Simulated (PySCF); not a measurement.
Al2(mu-Cl)2(H)4 (Al2Cl2H4), SMILES [Cl][AlH2].[Cl][AlH2] (of the two monomers; the molecule is their bridged dimer), neutral, multiplicity 1.

Geometry optimised at PBE-D3(BJ)/def2-SVP. The isomer is the one that the SMILES or the coordinates give; other isomers of the formula were not compared.

Level of theory: PBE-D3(BJ)/def2-SVP (PySCF 2.14.0).

Frequencies are harmonic and unscaled.

| mode | ν (cm⁻¹) | IR (km/mol) | moving atoms (share of kinetic energy) |
|---|---|---|---|
| 1 | 34 | 0.1 | Al 41 %, Cl 40 %, H 18 % |
| 2 | 188 | 0.0 | Cl 54 %, Al 42 % |
| 3 | 256 | 0.0 | Al 58 %, Cl 42 % |
| 4 | 344 | 157.8 | Al 53 %, Cl 45 % |
| 5 | 351 | 24.5 | Al 46 %, Cl 44 %, H 9 % |
| 6 | 359 | 0.0 | Al 51 %, Cl 46 % |
| 7 | 420 | 0.0 | H 96 % |
| 8 | 425 | 0.0 | H 100 % |
| 9 | 451 | 0.0 | H 88 %, Al 12 % |
| 10 | 478 | 95.1 | H 84 %, Al 11 % |
| 11 | 599 | 0.0 | H 94 % |
| 12 | 692 | 481.1 | H 88 %, Al 12 % |
| 13 | 712 | 575.7 | H 96 % |
| 14 | 734 | 0.0 | H 94 % |
| 15 | 1912 | 175.5 | H 99 % |
| 16 | 1917 | 0.0 | H 99 % |
| 17 | 1936 | 0.0 | H 94 % |
| 18 | 1938 | 374.7 | H 94 % |
